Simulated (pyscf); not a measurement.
HO–Ti(OH)(OH)–OH + ammonia (NH₃) -> water (H₂O) + H₂N–Ti(OH)(OH)–OH (four-centre exchange; singlet surface; O–Ti, H–N broken, H–O, N–Ti formed). Single points on ωB97X-D3(BJ)/def2-SVP structures (PySCF, gas phase). Energies in kJ/mol from the separated reactants.

```
level                   barrier  reaction energy
----------------------  -------  ---------------
ωB97X-D3(BJ)/def2-TZVP     50.0            +58.6
PBE/def2-TZVP              50.3            +61.8
r²SCAN/def2-TZVP            ___            +63.8
B3LYP-D3(BJ)/def2-TZVP     54.5            +60.1
ωB97M-D3(BJ)/def2-TZVP      ___              ___
HF/def2-TZVP              115.1            +65.4
```

**Question.** Fill in the missing entries.

**Answer.** 
- r²SCAN/def2-TZVP, barrier: 45.6
- ωB97M-D3(BJ)/def2-TZVP, barrier: 56.4
- ωB97M-D3(BJ)/def2-TZVP, reaction energy: +59.5

On the reactant side the descent ends in an adduct with a N–Ti contact (not fully relaxed), 62.6 kJ/mol under the separated species and 112.6 kJ/mol under the saddle at ωB97X-D3(BJ)/def2-TZVP. On the product side the descent ends in a bound adduct, 40.3 kJ/mol under the separated species and 31.7 kJ/mol under the saddle at ωB97X-D3(BJ)/def2-TZVP. At ωB97X-D3(BJ), PBE, r²SCAN, B3LYP-D3(BJ), ωB97M-D3(BJ) the saddle lies under the separated products, which points to a path from their complex (located at ωB97X-D3(BJ) alone), and parting the products costs more than the saddle. What is counted as formed (N–Ti) is already present as a longer contact in the reactant adduct; forming that adduct is a step of its own. This is the saddle that the search found; another between the same sides may lie lower.
